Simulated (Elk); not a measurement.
Elk 10.2.4 runs on several systems. Levels: (1) DFT, PBE, spin-polarised, all-electron FP-LAPW, Elk's shipped species files; (2) DFT, PBE, all-electron FP-LAPW, Elk's shipped species files. Common settings: task = ground state, xctype = 20, maxscl = 100, mixtype = 3 (default), mixsdb = 5 (default), broydpm = [0.4, 0.15] (default), rgkmax = 7 (default), empty states an atom (nempty) = 4 (default), epspot (Hartree) = 1e-06 (default), epsengy (Hartree) = 0.0001 (default).

One run each, counts alone.

```tsv
no.	system	kind	level	spinpol	reducebf	swidth	ngridk	k-points after symmetry	largest matrix size	valence states	layout	self-consistent loops
1	a generated cell (prototype structure at a guessed volume, not a measured phase) of GdAg (space group P1 as run), 2 atoms, spin-polarised from a ferromagnetic start	metal, bulk, spin-polarised	(1)	true	0.5	0.004 Hartree	6×6×6	216	157	54	4 threads, 1 BLAS thread	30
2	a generated cell (prototype structure at a guessed volume, not a measured phase) of KI (space group P4_2/mmc), 4 atoms	compound, bulk	(2)	not set	not set	0.001 Hartree	4×4×2	12	657	42	4 threads, 1 BLAS thread	17
3	a generated cell (prototype structure at a guessed volume, not a measured phase) of TaRe (space group R-3m), 2 atoms	metal, bulk	(2)	not set	not set	0.004 Hartree	10×10×10	116	136	36	4 threads, 1 BLAS thread	18
4	a generated cell (prototype structure at a guessed volume, not a measured phase) of VSn (space group P4/mmm), 2 atoms, spin-polarised from a ferromagnetic start	metal, bulk, spin-polarised	(1)	true	0.5	0.004 Hartree	8×8×6	60	124	50	4 threads, 1 BLAS thread	27
5	a generated cell (prototype structure at a guessed volume, not a measured phase) of SiAu2 (space group P1 as run) (Au4Si2), 6 atoms	compound, bulk	(2)	not set	not set	0.001 Hartree	4×4×4	64	464	90	4 threads, 1 BLAS thread	20
6	a generated cell (prototype structure at a guessed volume, not a measured phase) of Ta (space group P-1), 2 atoms	metal, bulk	(2)	not set	not set	0.004 Hartree	10×10×6	304	133	35	4 threads, 1 BLAS thread	17
7	a generated cell (prototype structure at a guessed volume, not a measured phase) of ReTe2 (space group Fm-3m), 3 atoms	compound, bulk	(2)	not set	not set	0.001 Hartree	6×6×6	16	232	43	4 threads, 1 BLAS thread	17
8	a generated cell (prototype structure at a guessed volume, not a measured phase) of TlBi (space group P3_221) (Tl3Bi3), 6 atoms	metal, bulk	(2)	not set	not set	0.004 Hartree	6×6×2	20	630	75	4 threads, 1 BLAS thread	16
9	a generated cell (prototype structure at a guessed volume, not a measured phase) of GaSb (space group C2/c), 4 atoms	compound, bulk	(2)	not set	not set	0.001 Hartree	6×6×4	47	388	44	4 threads, 1 BLAS thread	16
```

Changes, each made alone in every run:
A. broydpm: [0.4, 0.15] (default) → [0.05, 0.15]
B. broydpm: [0.4, 0.15] (default) → [0.2, 0.15]

Q: Predict, system by system, whether each change lowers, keeps or raises the self-consistent loops (bar: a quarter, and three at the least).

A: 
- A helps for no system and costs for 2, 3, 4, 5, 6, 7, 8, 9; not converged: 1. Ratios by kind (compound, bulk: 1.6 to 2.7; metal, bulk: 2.1 to 2.9).
- B helps for no system and costs for 1, 7, 9; within the bar: 2, 3, 4, 5, 6, 8. Ratios by kind (metal, bulk, spin-polarised: 1.2 to 1.3; compound, bulk: 1.1 to 1.4; metal, bulk: 1.0 to 1.2).

```csv
no.,before,A (ratio),B (ratio)
1,30,not converged,38 (1.3)
2,17,27 (1.6),21 (1.2)
3,18,53 (2.9),22 (1.2)
4,27,53 (2.0),33 (1.2)
5,20,54 (2.7),23 (1.1)
6,17,43 (2.5),17 (1.0)
7,17,32 (1.9),23 (1.4)
8,16,33 (2.1),20 (1.2)
9,16,30 (1.9),22 (1.4)
```

Pairs with a ratio agree in their result (bars such as 2.0 meV/atom in energy, 0.050 μB in site moment sizes).
